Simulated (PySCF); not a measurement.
Gas-phase reaction: 2 CH3SiH3 + Si(CH3)4 → 3 ethylsilane

Method: PySCF energies plus ideal-gas RRHO corrections (1 bar). † marks an energy on the PBE0/def2-TZVP geometry and frequencies; other levels use their own. All species are closed-shell singlets.

LDA/def2-TZVP† gives ΔH°(298 K) = 152 kJ.

Question: What do PBE/def2-TZVP†, PBE0/def2-TZVP, BLYP/def2-TZVP† give?

Answer: PBE/def2-TZVP†: 154 kJ; PBE0/def2-TZVP: 155 kJ; BLYP/def2-TZVP†: 151 kJ. For scale, ΔH°(298 K) is 152 kJ at this level, 163 kJ at ωB97M-V/def2-TZVP†, and runs from -52 to 168 kJ over the 18 levels computed.
